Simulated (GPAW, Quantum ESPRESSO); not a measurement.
A GPAW input for a self-consistent single point of Ti3Sn (P1, 4 atoms in the cell) (DFT PBEsol, plane waves, GPAW PAW datasets PBEsol (made by gpaw-setup)):

```python
from ase import Atoms
from ase.units import GPa
from gpaw import GPAW

atoms = Atoms(['Ti', 'Ti', 'Ti', 'Sn'],
              cell=[[4.156930, 0.000000, 0.000000],
                    [0.000000, 4.156930, 0.000000],
                    [0.000000, 0.000000, 4.156930]],
              positions=[[2.051125, 2.053806, 0.011041],
                         [0.007337, 2.071664, 2.025759],
                         [2.136982, 0.060467, 2.123776],
                         [-0.038514, -0.029007, -0.003646]],
              pbc=True)

calc = GPAW(mode={'name': 'pw', 'ecut': 850},
            xc='PBEsol',
            kpts=(5, 5, 5),
            occupations={'name': 'fermi-dirac', 'width': 0.136},
            nbands=-8,
            symmetry={'symmorphic': False, 'tolerance': 0.0005},
            maxiter=100)

atoms.calc = calc

energy = atoms.get_potential_energy()
print('Energy (eV):', round(energy, 6))
forces = atoms.get_forces()
print('Forces (eV/Ang):')
print(forces.round(5))
stress = atoms.get_stress()
print('Stress (GPa, Voigt):', (stress / GPa).round(4))
```

**Question.** Translate this input to Quantum ESPRESSO.

**Answer.** This is the input that was run; spellings and numerical settings could be chosen otherwise.

```fortran
&control
 calculation = 'scf',
 prefix = 'run',
 outdir = './tmp/',
 pseudo_dir = './',
 verbosity = 'high',
 tprnfor = .true.,
 tstress = .true.,
/
&system
 ibrav = 0,
 nat = 4,
 ntyp = 2,
 ecutwfc = 50,
 ecutrho = 400,
 occupations = 'smearing',
 smearing = 'fermi-dirac',
 degauss = 0.0099958,
/
&electrons
 conv_thr = 1.0d-9,
 mixing_beta = 0.3,
/
ATOMIC_SPECIES
Ti    47.8670  ti_pbesol_v1.4.uspp.F.UPF
Sn   118.7100  sn_pbesol_v1.4.uspp.F.UPF
ATOMIC_POSITIONS alat
Ti    0.4934230000    0.4940680000    0.0026560000
Ti    0.0017650000    0.4983640000    0.4873210000
Ti    0.5140770000    0.0145460000    0.5109000000
Sn   -0.0092650000   -0.0069780000   -0.0008770000
K_POINTS automatic
5 5 5  0 0 0
CELL_PARAMETERS angstrom
   4.1569300000     0.0000000000     0.0000000000
   0.0000000000     4.1569300000     0.0000000000
   0.0000000000     0.0000000000     4.1569300000
```

Basis settings and potentials, where a program has them, do not carry over. This input uses DFT, PBEsol, plane waves, GBRV 1.5 ultrasoft (PBESOL) pseudopotentials.

The starting cell comes from a database of computed structures (which also holds hypothetical and non-ambient phases and stackings), without a prior relaxation at this level. Its atoms were displaced at random from the sites of space group no. 221.
